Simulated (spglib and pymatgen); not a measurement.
## Cu4P2O9 in P-1

Space group P-1 (No. 2); a = 6.2625 Å, b = 7.5337 Å, c = 8.0100 Å, α = 99.32°, β = 112.26°, γ = 97.99°

```json
[
 {"atom": "Cu", "site": "2i", "symmetry": "1", "x": "0.1157", "y": "0.8952", "z": "0.2424"},
 {"atom": "Cu", "site": "2i", "symmetry": "1", "x": "0.4078", "y": "0.1251", "z": "0.7631"},
 {"atom": "Cu", "site": "2i", "symmetry": "1", "x": "0.3441", "y": "0.6154", "z": "0.4109"},
 {"atom": "Cu", "site": "2i", "symmetry": "1", "x": "0.8459", "y": "0.3295", "z": "0.0632"},
 {"atom": "P", "site": "2i", "symmetry": "1", "x": "0.0004", "y": "0.2159", "z": "0.4210"},
 {"atom": "P", "site": "2i", "symmetry": "1", "x": "0.3712", "y": "0.2640", "z": "0.1509"},
 {"atom": "O", "site": "2i", "symmetry": "1", "x": "0.4871", "y": "0.4160", "z": "0.3339"},
 {"atom": "O", "site": "2i", "symmetry": "1", "x": "0.3454", "y": "0.0726", "z": "0.1912"},
 {"atom": "O", "site": "2i", "symmetry": "1", "x": "0.1318", "y": "0.3004", "z": "0.0277"},
 {"atom": "O", "site": "2i", "symmetry": "1", "x": "0.1494", "y": "0.7798", "z": "0.4645"},
 {"atom": "O", "site": "2i", "symmetry": "1", "x": "0.3003", "y": "0.7272", "z": "0.2039"},
 {"atom": "O", "site": "2i", "symmetry": "1", "x": "0.0036", "y": "0.6218", "z": "0.6715"},
 {"atom": "O", "site": "2i", "symmetry": "1", "x": "0.2512", "y": "0.2036", "z": "0.5351"},
 {"atom": "O", "site": "2i", "symmetry": "1", "x": "0.8822", "y": "0.0338", "z": "0.2608"},
 {"atom": "O", "site": "2i", "symmetry": "1", "x": "0.5227", "y": "0.2736", "z": "0.0386"}
]
```

**Question.** Expand the sites to the full conventional cell.

**Answer.** 30 atoms, in fractional coordinates:

```tsv
atom	x	y	z
Cu	0.1157	0.8952	0.2424
Cu	0.8843	0.1048	0.7576
Cu	0.4078	0.1250	0.7631
Cu	0.5922	0.8750	0.2369
Cu	0.3441	0.6154	0.4109
Cu	0.6559	0.3846	0.5891
Cu	0.1541	0.6705	0.9368
Cu	0.8459	0.3295	0.0632
P	0.0004	0.2159	0.4210
P	0.9996	0.7841	0.5790
P	0.3712	0.2640	0.1509
P	0.6288	0.7360	0.8491
O	0.4871	0.4160	0.3339
O	0.5129	0.5840	0.6661
O	0.3454	0.0726	0.1912
O	0.6546	0.9274	0.8088
O	0.1318	0.3004	0.0277
O	0.8682	0.6996	0.9723
O	0.1494	0.7798	0.4645
O	0.8506	0.2202	0.5355
O	0.3003	0.7272	0.2039
O	0.6997	0.2728	0.7961
O	0.0036	0.6218	0.6715
O	0.9964	0.3782	0.3285
O	0.2512	0.2036	0.5351
O	0.7488	0.7964	0.4649
O	0.1178	0.9662	0.7392
O	0.8822	0.0338	0.2608
O	0.4773	0.7264	0.9614
O	0.5227	0.2736	0.0386
```

Structure: Materials Project mp-5169, relaxed with DFT. Analysis: spglib and pymatgen, 0.01 Å.
